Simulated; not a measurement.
# 1T-PbSe2 monolayer in a perpendicular field

What dipole does a perpendicular field induce in the 1T-PbSe2 monolayer, and does the gap follow? A positive field points along +c.

Method: plane-wave DFT, PBE-D3(BJ), built-in PAW.

## (1) Starting point

The cell holds 3 atoms: 2 Se and 1 Pb. Cell: a = 3.625 Å, b = 3.625 Å, c = 36.758 Å, α = 90.0°, β = 90.0°, γ = 120.0°. Vacuum lies along c.

## (2) Relaxation

The starting cell is a guess, so the in-plane lattice and the atoms are relaxed first, with the slab cut off from its images along the normal.

File input.yaml:

```yaml
crystal:
  lattice:
    - [3.624842, 0.0, 0.0]
    - [-1.812421, 3.1392052567, 0.0]
    - [0.0, 0.0, 36.7575020507]
  atoms:
    - { symbol: Se, position: [0.6666666667, 0.3333333333, 0.4611303558] }
    - { symbol: Pb, position: [0.0, 0.0, 0.5] }
    - { symbol: Se, position: [0.3333333333, 0.6666666667, 0.5388696442] }
  periodic: [true, true, false]
kpoints:
  mp_grid: { grid: [12, 12, 1] }
hamiltonian:
  xc: pbe
  dispersion: d3bj
scf:
  occupations: { method: fermi_dirac, width: 0.05 }
  convergence: { dr2_threshold: 1.0e-09 }
relax:
  f_tol: 0.004
  max_steps: 90
  cell: {}
output:
  write_potential: true
  write_density: true
  volumetric_format: npy
```

Run with:

```sh
> dft run input.yaml --threads 2 --pin off --max-ram 3072MiB --backend cpu --events-out ev --progress --plain --runs-dir out
```

Numbers of over 12 decimals in the logs are rounded to 6 here.

Log:

```text
Warning: relax.cell: scf.convergence.dr2_threshold = 1e-9 eV is looser than the 1.8147134165e-10 eV advised for a relaxation that steers and ends on the stress (1e-10 eV for each atom of the cell: 3, times the square of relax.cell.stress_2d_tol = 0.05 N/m over 12.9 Å (the atoms' height at the walk's start and 5 Å past either face), 3.889e-2 GPa, over a crystal's default 0.05). What an SCF threshold leaves in a stress goes as its square root, and in the free energy as the threshold itself, and one threshold admits the most on a small cell: [figures from the program's tests cut] Set scf.convergence.dr2_threshold to 1.8147134165e-10 eV or tighter. [rest of the remark cut]
Engine: dft, aarch64-unknown-linux-gnu
Pseudopotentials: kind: paw
Pseudopotential: Se, paw, valence charge 16, recommended cutoff 420 eV (normal), Se.paw
Pseudopotential: Pb, paw, valence charge 14, recommended cutoff 420 eV (normal), Pb.paw
Functional definition: PBE
  parameter kappa = 0.804
  parameter beta = 0.066725
  exchange = pbe_x(kappa = kappa, mu = beta*pi^2/3)
  correlation = pbe_c(beta = beta)
Crystal: 3 atoms, lattice volume = 418.268 Å³
Basis set: ecut = 420 eV, 8067 PW (Γ), exchange–correlation on 50×50×500 points (8 copies of the dense FFT grid, shifted against one another)
Bands: 28, of which v1, the nominal top of the filled ones, is band 23 counted from 1 (22 counted from 0)
Symmetry: 12 space group operations
Space group: P-3m1 (ITA 164), of the structure as read, at distance tolerance 7.5e-5 Å
k-points: 19 of 144
Non-local potential: Se, projectors of the file, l = 0: 2, l = 1: 2, l = 2: 3, l = 3: 1
Non-local potential: Pb, projectors of the file, l = 0: 2, l = 1: 2, l = 2: 2, l = 3: 2
PAW form: soft (Blöchl's): semilocal exchange-correlation on the pseudo side does not see the compensation charge
PAW one-centre angular grid: Se, 590 points (default); XC on 64 Gauss nodes
PAW one-centre angular grid: Pb, 590 points (default); XC on 64 Gauss nodes
Initial density: superposition of atomic densities (neutral atoms: chi_scale 0, normalization atom), corrected by the library's trained network
Initial wavefunctions: pseudopotential atomic-orbital guess
Functional: x = pbe(κ = 0.804, μ = 0.219515), c = pbe(β = 0.066725)
SCF iter   1: F=—  HF=-22843.307511 eV  |F-HF|=—  |Δ(HF+E_count)|=         —  Δρ=9.94e-4  dr2=3.15e-3  ethr=1.77e-3  ⟨swp⟩=18.5  Hψ=4555  notcnv=0
preconditioner: auto → Resta (q_TF=auto, 1.888 Å⁻¹)  ε∞=1.4  [insulator: Δε(μ)=0.515 eV  Ē_g=15.195 eV  σ=0.050 eV  W_gap=0.99  n_scr=22 (ndim 8)  ℏωp=9.3 eV  f_vac=0.817  D(μ)=0.02/eV (n_scr^D=0)  ε∞_Penn≈1.4  vacuum switching on, ρ_ref=1.7e-2 e/Å³]
SCF iter   2: F=—  HF=-22843.311074 eV  |F-HF|=—  |Δ(HF+E_count)|=   3.56e-3  Δρ=5.03e-4  dr2=8.09e-4  ethr=6.86e-6  ⟨swp⟩=4.8  Hψ=1796  notcnv=0  defer=13
SCF iter   3: F=—  HF=-22843.312095 eV  |F-HF|=—  |Δ(HF+E_count)|=   1.02e-3  Δρ=2.52e-4  dr2=2.82e-4  ethr=1.76e-6  ⟨swp⟩=3.2  Hψ=986  notcnv=0  defer=13
SCF iter   4: F=—  HF=-22843.312036 eV  |F-HF|=—  |Δ(HF+E_count)|=   5.97e-5  Δρ=8.28e-5  dr2=2.71e-5  ethr=6.13e-7  ⟨swp⟩=2.9  Hψ=944  notcnv=0  defer=13
SCF iter   5: F=—  HF=-22843.312031 eV  |F-HF|=—  |Δ(HF+E_count)|=   4.37e-6  Δρ=2.04e-5  dr2=6.55e-6  ethr=5.89e-8  ⟨swp⟩=3.3  Hψ=1082  notcnv=0  defer=13
SCF iter   6: F=—  HF=-22843.312029 eV  |F-HF|=—  |Δ(HF+E_count)|=   1.69e-6  Δρ=4.18e-6  dr2=1.25e-7  ethr=1.42e-8  ⟨swp⟩=3.2  Hψ=874  notcnv=0  defer=13
SCF iter   7: F=—  HF=-22843.312012 eV  |F-HF|=—  |Δ(HF+E_count)|=   1.76e-5  Δρ=1.36e-6  dr2=7.37e-9  ethr=2.72e-10  ⟨swp⟩=3.6  Hψ=1197  notcnv=0  defer=12
SCF iter   8: F=-22843.312012 eV  HF=-22843.312012 eV  |F-HF|=1.33e-9  |Δ(HF+E_count)|=   2.40e-8  Δρ=3.21e-7  dr2=6.10e-10  ethr=2.17e-12  ⟨swp⟩=13.4  Hψ=4332  notcnv=0
SCF 1 converged in 8 iterations: F = -22843.312012 eV  dr2 = 6.10e-10
  greatest PAW one-centre occupation: 1.000 electrons in one spin orbital (limit 2), on the Se atom at site 2 (counted from 0), in its partial waves of l = 2
relax step   1: F+E_penalty+E_count = -22843.31201186 eV  Δ(F+E_penalty+E_count) = +0.000e0 eV  max|allowed force component| = 4.795e0 eV/Å  Δτ_max = 0.0000 Å  P = +19.570 N/m  Ω = 418.268 Å³  fix = [c, alpha, beta]  reactions: c +0.000 N/m  (8 SCF iters, accepted)
Crystal: 3 atoms, lattice volume = 426.779 Å³
Basis set: ecut = 420 eV, 8295 PW (Γ), exchange–correlation on 50×50×500 points (8 copies of the dense FFT grid, shifted against one another)
Initial density: handed on by an earlier stage of this run
Initial wavefunctions: those handed on with the density
iter 1 solved again at ethr=1.51e-4 eV; its pass at ethr=3.10e-3 eV (dr2=6.96e-2 eV) is discarded
SCF iter   1: F=—  HF=-22844.760282 eV  |F-HF|=—  |Δ(HF+E_count)|=         —  Δρ=4.21e-3  dr2=7.01e-2  ethr=1.51e-4  ⟨swp⟩=2.8  Hψ=4109  notcnv=0
preconditioner: auto → LDOS  [metal: Δε(μ)=0.063 eV  Ē_g=14.549 eV  σ=0.050 eV  W_gap=0.29  n_scr=22 (ndim 8)  ℏωp=9.2 eV  f_vac=0.806  D(μ)=0.78/eV (n_scr^D=6)  β→1.0]
SCF iter   2: F=—  HF=-22844.745859 eV  |F-HF|=—  |Δ(HF+E_count)|=   1.44e-2  Δρ=1.53e-3  dr2=1.31e-2  ethr=1.51e-4  ⟨swp⟩=4.4  Hψ=1351  notcnv=0
SCF iter   3: F=—  HF=-22844.740629 eV  |F-HF|=—  |Δ(HF+E_count)|=   5.23e-3  Δρ=3.40e-4  dr2=1.04e-3  ethr=2.85e-5  ⟨swp⟩=2.9  Hψ=1217  notcnv=0
SCF iter   4: F=—  HF=-22844.740313 eV  |F-HF|=—  |Δ(HF+E_count)|=   3.16e-4  Δρ=9.71e-5  dr2=1.14e-4  ethr=2.27e-6  ⟨swp⟩=3.2  Hψ=1224  notcnv=0
SCF iter   5: F=—  HF=-22844.740294 eV  |F-HF|=—  |Δ(HF+E_count)|=   1.88e-5  Δρ=2.12e-5  dr2=2.54e-6  ethr=2.48e-7  ⟨swp⟩=3.2  Hψ=916  notcnv=0
SCF iter   6: F=—  HF=-22844.740238 eV  |F-HF|=—  |Δ(HF+E_count)|=   5.60e-5  Δρ=7.96e-6  dr2=1.73e-7  ethr=5.53e-9  ⟨swp⟩=3.2  Hψ=1146  notcnv=0
SCF iter   7: F=—  HF=-22844.740239 eV  |F-HF|=—  |Δ(HF+E_count)|=   2.73e-7  Δρ=2.46e-6  dr2=2.46e-8  ethr=3.77e-10  ⟨swp⟩=3.2  Hψ=1013  notcnv=0
SCF iter   8: F=—  HF=-22844.740239 eV  |F-HF|=—  |Δ(HF+E_count)|=   2.16e-8  Δρ=5.87e-7  dr2=1.11e-9  ethr=5.35e-11  ⟨swp⟩=2.9  Hψ=889  notcnv=0
SCF iter   9: F=-22844.740239 eV  HF=-22844.740239 eV  |F-HF|=1.96e-10  |Δ(HF+E_count)|=   2.68e-9  Δρ=2.81e-7  dr2=2.53e-10  ethr=2.17e-12  ⟨swp⟩=11.9  Hψ=3986  notcnv=0
SCF 2 converged in 9 iterations: F = -22844.740239 eV  dr2 = 2.53e-10
relax step   2: F+E_penalty+E_count = -22844.74023854 eV  Δ(F+E_penalty+E_count) = -1.428e0 eV  max|allowed force component| = 1.703e0 eV/Å  Δτ_max = 0.1937 Å  P = +9.822 N/m  Ω = 426.779 Å³  energy of the carried Pulay correction = -1.680e-4 eV  fix = [c, alpha, beta]  reactions: c +0.000 N/m  (9 SCF iters, accepted)
Crystal: 3 atoms, lattice volume = 468.022 Å³
Basis set: ecut = 420 eV, 9111 PW (Γ), exchange–correlation on 50×50×500 points (8 copies of the dense FFT grid, shifted against one another)
iter 1 solved again at ethr=4.12e-5 eV; its pass at ethr=3.10e-3 eV (dr2=1.89e-2 eV) is discarded
SCF iter   1: F=—  HF=-22845.233861 eV  |F-HF|=—  |Δ(HF+E_count)|=         —  Δρ=1.84e-3  dr2=1.90e-2  ethr=4.12e-5  ⟨swp⟩=2.9  Hψ=4164  notcnv=0
preconditioner: auto → LDOS  [metal: Δε(μ)=0.090 eV  Ē_g=14.044 eV  σ=0.050 eV  W_gap=0.38  n_scr=20 (ndim 8)  ℏωp=8.8 eV  f_vac=0.807  D(μ)=0.80/eV (n_scr^D=6)  β→1.0]
SCF iter   2: F=—  HF=-22845.231967 eV  |F-HF|=—  |Δ(HF+E_count)|=   1.89e-3  Δρ=7.51e-4  dr2=7.46e-3  ethr=4.12e-5  ⟨swp⟩=4.1  Hψ=1295  notcnv=0
SCF iter   3: F=—  HF=-22845.230021 eV  |F-HF|=—  |Δ(HF+E_count)|=   1.95e-3  Δρ=2.77e-4  dr2=1.57e-3  ethr=1.62e-5  ⟨swp⟩=2.9  Hψ=1158  notcnv=0
SCF iter   4: F=—  HF=-22845.229643 eV  |F-HF|=—  |Δ(HF+E_count)|=   3.78e-4  Δρ=5.52e-5  dr2=2.66e-5  ethr=3.40e-6  ⟨swp⟩=2.9  Hψ=756  notcnv=0
SCF iter   5: F=—  HF=-22845.229617 eV  |F-HF|=—  |Δ(HF+E_count)|=   2.57e-5  Δρ=1.47e-5  dr2=2.39e-6  ethr=5.78e-8  ⟨swp⟩=3.0  Hψ=1125  notcnv=0
SCF iter   6: F=—  HF=-22845.229596 eV  |F-HF|=—  |Δ(HF+E_count)|=   2.09e-5  Δρ=3.13e-6  dr2=5.35e-8  ethr=5.19e-9  ⟨swp⟩=3.7  Hψ=1050  notcnv=0
SCF iter   7: F=—  HF=-22845.229596 eV  |F-HF|=—  |Δ(HF+E_count)|=   3.29e-8  Δρ=7.53e-7  dr2=2.68e-9  ethr=1.16e-10  ⟨swp⟩=3.2  Hψ=1197  notcnv=0
SCF iter   8: F=-22845.229596 eV  HF=-22845.229596 eV  |F-HF|=6.11e-10  |Δ(HF+E_count)|=   4.72e-9  Δρ=1.39e-7  dr2=9.03e-11  ethr=2.17e-12  ⟨swp⟩=11.1  Hψ=3893  notcnv=0
SCF 3 converged in 8 iterations: F = -22845.229596 eV  dr2 = 9.03e-11
relax step   3: F+E_penalty+E_count = -22845.22959619 eV  Δ(F+E_penalty+E_count) = -4.894e-1 eV  max|allowed force component| = 6.413e-1 eV/Å  Δτ_max = 0.0240 Å  P = +3.178 N/m  Ω = 468.022 Å³  energy of the carried Pulay correction = -9.366e-4 eV  fix = [c, alpha, beta]  reactions: c +0.000 N/m  (8 SCF iters, accepted)
[...]
relax step   4: F+E_penalty+E_count = -22845.31436222 eV  Δ(F+E_penalty+E_count) = -8.477e-2 eV  max|allowed force component| = 1.722e-1 eV/Å  Δτ_max = 0.0250 Å  P = +0.823 N/m  Ω = 487.728 Å³  energy of the carried Pulay correction = -1.279e-3 eV  fix = [c, alpha, beta]  reactions: c +0.000 N/m  (7 SCF iters, accepted)
[...]
relax step   5: F+E_penalty+E_count = -22845.32165061 eV  Δ(F+E_penalty+E_count) = -7.288e-3 eV  max|allowed force component| = 2.489e-2 eV/Å  Δτ_max = 0.0095 Å  P = +0.110 N/m  Ω = 494.831 Å³  energy of the carried Pulay correction = -1.399e-3 eV  fix = [c, alpha, beta]  reactions: c +0.000 N/m  (7 SCF iters, accepted)
[...]
relax step   6: F+E_penalty+E_count = -22845.32178190 eV  Δ(F+E_penalty+E_count) = -1.313e-4 eV  max|allowed force component| = 3.163e-3 eV/Å  Δτ_max = 0.0028 Å  P = +0.010 N/m  Ω = 495.671 Å³  energy of the carried Pulay correction = -1.413e-3 eV  fix = [c, alpha, beta]  reactions: c +0.000 N/m  (6 SCF iters, accepted)
Basis set: ecut = 420 eV, 9795 PW (Γ), exchange–correlation on 54×54×500 points (8 copies of the dense FFT grid, shifted against one another)
Initial wavefunctions: pseudopotential atomic-orbital guess (no wavefunctions were taken with the density)
iter 1 solved again at ethr=5.59e-7 eV; its pass at ethr=3.10e-3 eV (dr2=2.57e-4 eV) is discarded
SCF iter   1: F=—  HF=-22845.297792 eV  |F-HF|=—  |Δ(HF+E_count)|=         —  Δρ=5.04e-4  dr2=4.08e-5  ethr=5.59e-7  ⟨swp⟩=5.0  Hψ=5419  notcnv=0
preconditioner: auto → LDOS  [metal: Δε(μ)=0.089 eV  Ē_g=13.739 eV  σ=0.050 eV  W_gap=0.38  n_scr=20 (ndim 8)  ℏωp=8.5 eV  f_vac=0.806  D(μ)=0.89/eV (n_scr^D=6)  β→1.0]
SCF iter   2: F=—  HF=-22845.322985 eV  |F-HF|=—  |Δ(HF+E_count)|=   2.52e-2  Δρ=2.18e-5  dr2=2.06e-5  ethr=8.87e-8  ⟨swp⟩=3.9  Hψ=1082  notcnv=0
SCF iter   3: F=—  HF=-22845.322892 eV  |F-HF|=—  |Δ(HF+E_count)|=   9.26e-5  Δρ=2.19e-5  dr2=2.39e-6  ethr=4.49e-8  ⟨swp⟩=2.5  Hψ=736  notcnv=0
SCF iter   4: F=—  HF=-22845.322954 eV  |F-HF|=—  |Δ(HF+E_count)|=   6.13e-5  Δρ=8.14e-6  dr2=1.02e-6  ethr=5.19e-9  ⟨swp⟩=3.2  Hψ=898  notcnv=0
SCF iter   5: F=—  HF=-22845.322963 eV  |F-HF|=—  |Δ(HF+E_count)|=   9.13e-6  Δρ=8.81e-7  dr2=2.71e-9  ethr=2.21e-9  ⟨swp⟩=2.2  Hψ=663  notcnv=0
SCF iter   6: F=-22845.322963 eV  HF=-22845.322963 eV  |F-HF|=3.94e-9  |Δ(HF+E_count)|=   3.48e-7  Δρ=2.32e-7  dr2=3.54e-10  ethr=2.17e-12  ⟨swp⟩=18.6  Hψ=4708  notcnv=0
SCF 7 converged in 6 iterations: F = -22845.322963 eV  dr2 = 3.54e-10
relax step   7: F+E_penalty+E_count = -22845.32296309 eV  Δ(F+E_penalty+E_count) = -1.181e-3 eV  max|allowed force component| = 3.556e-3 eV/Å  Δτ_max = 0.0000 Å  P = +0.019 N/m  Ω = 495.671 Å³  fix = [c, alpha, beta]  reactions: c +0.000 N/m  stress off target by 1.86e-2 N/m on what of the cell is left free  SCF on the basis re-selected at this cell (its energy is not comparable with the rows above)  (6 SCF iters)
basis re-selected at this cell: Δ(F+E_penalty+E_count) = -1.181e-3 eV, ΔP = +0.008 N/m vs the last step (what re-selecting the basis moved, of the pressure what is left beyond the Pulay correction that the steps carried, after the strain that the cell walked since its last selection, with what the two solves' SCF thresholds leave and, on support functions, any second-order correction that the steps lacked; it is no measure of the basis error at this ecutwfc). The dense FFT grid was sized anew with the basis: this SCF ran on 27×27×250 points, the steps before it on 25×25×250, so part of this shift can come from that change (see relax.cell in the input reference). [rest of the remark cut]
SCF converged after 6 iterations
Free energy (F): -22845.322963 eV
Harris-Foulkes:  -22845.322963 eV  (|F-HF|=3.94e-9)
Internal energy: -22845.315279 eV  (E = F + TS)
E sigma→0 (E₀):  -22845.319121 eV
Entropy (-TS):   -0.007684 eV (-2.561 meV/atom)
Fermi energy:    -5.850955 eV
--- Per-component energies (eV) ---
  E_band       = -1452.197298
  E_kinetic    = 525.765441
  E_local      = -112307.189983  (includes V_loc(G=0)·N_el)
  E_nonlocal   = -839.158118
  E_hartree    = 55699.890991
  E_xc         = -425.921432
  E_vxc        = -324.839408  (∫ρ·V_xc dr)
  E_paw        = -14234.236728  (= ΣΔE_a)
  E_vpaw       = 93.443481  (= ΣTr[D̂ρ^β])
  E_aug_tail   = -0.001102  (compensation charges beyond the density's cutoff)
  E_ewald      = 48736.266906
  E_disp       = -0.731254  (pairwise vdW)
  E_smearing   = -0.007684  (= −TS)
  E_closure    = 0.000000  (closes the sum)
  Σ components = -22845.322963   (vs F -22845.322963, Δ=0.00e0)
--- Forces (eV/Å), atoms counted from 1 ---
  atom   1  Se    -0.00000000    -0.00000000     0.00355583
  atom   2  Pb     0.00000000     0.00000000     0.00000000
  atom   3  Se     0.00000000     0.00000000    -0.00355583
  max |Σ_I F_I| component: 1.73e-18 eV/Å
--- 2D stress c σ (N/m, compression-positive) ---
        0.018616      -0.000000      -0.000000
        0.000000       0.018616       0.000000
       -0.000000       0.000000       0.000000
  P = ½ c Tr σ = 0.0186 N/m
--- Band table (eV; the first three rows and the last of 19) ---
  k-point 0: bands = [... 19 lower, -6.4240, -6.4240, -5.9387, -5.9387, -5.2579, -2.8959, -1.2629, -1.2629, ... 1 higher]
  k-point 1: bands = [... 19 lower, -6.9633, -6.5777, -6.3028, -5.9306, -4.9140, -2.4924, -1.5044, -1.1342, ... 1 higher]
  k-point 2: bands = [... 19 lower, -7.1975, -6.9145, -6.8574, -5.9628, -4.6867, -2.1788, -1.2374, -0.8451, ... 1 higher]
  k-point 18: bands = [... 19 lower, -9.1886, -8.8919, -6.7725, -6.7725, -5.1050, -1.1035, -1.1035, 0.3389, ... 1 higher]
  the weakly bound empty levels are not read free of the cell's end (no_gap_told)
--- Relaxed structure (6 steps of the walk, 6 accepted, 1 SCFs on fresh bases) ---
  F+E_penalty+E_count = -22845.32296309 eV   max|allowed force component| = 3.556e-3 eV/Å   (the final SCF, on the basis selected at the relaxed cell)
  cell:  # Å, volume = 495.6711 Å³
    - [3.946013, 0, 0]
    - [-1.973006, 3.417347, 0]
    - [0, 0, 36.7575020507]
  atoms:
    - { symbol: Se, position: [0.666667, 0.333333, 0.454192] }
    - { symbol: Pb, position: [0, 0, 0.5] }
    - { symbol: Se, position: [0.333333, 0.666667, 0.545808] }
```

Wall time 60 s (2 threads of Arm Neoverse V2, shared host); peak memory 0.77 GiB.

The steps of the relaxation:

```
step  energy less that of the first step (eV)  largest force component (eV/Å)  volume (Å³)
   1                                   0.0000                          4.7945       418.27
   2                                  -1.4282                          1.7027       426.78
   3                                  -1.9176                          0.6413       468.02
   4                                  -2.0024                          0.1722       487.73
   5                                  -2.0096                          0.0249       494.83
   6                                  -2.0098                          0.0032       495.67
  7*                                  -2.0110                          0.0036       495.67
```

Relaxation steps marked * repeat the geometry before them on a plane-wave basis chosen anew for their cell, so energy and pressure can jump there.

Forces are held to the 12 operations that the run works with; a distortion that breaks them can't arise in this run.

```
cell as run  before  after  change
      a (Å)   3.625  3.946  +8.9 %
      b (Å)   3.625  3.946  +8.9 %
```

The atoms that moved most (Å, along periodic axes as changes of fractional coordinates times the final cell, across vacuum about the mean position):

```
atom     dx     dy      dz  length
 Se3  0.000  0.000   0.255   0.255
 Se1  0.000  0.000  -0.255   0.255
```

Final coordinates:

```xyz
3
Lattice="3.9460 0.0000 0.0000 -1.9730 3.4173 0.0000 0.0000 0.0000 36.7575" Properties=species:S:1:pos:R:3
Se    1.9730    1.1391   16.6950
Pb    0.0000    0.0000   18.3788
Se    0.0000    2.2782   20.0625
```

Numbers from this step:

| Item | Value |
| --- | --- |
| energy at zero smearing | -22845.3191 eV |

The lattice constant a goes from 3.625 to 3.946 Å.

[end of part 1 of 2]

[Logs are printed without paths, hosts, clocks, repeated set-up lines and the standing remarks that a program may print on its own settings, such as how far it seeks lower states.]

[Hosts, paths, dates, database ids (printed as entryN), source tags and the programs' standing remarks are cut or masked in the printed files.]

[Maps of the electrostatic potential energy from the program leave out the sawtooth potential of an applied field or a dipole correction, so their vacuum need not be flat; planar profiles and work functions include it.]
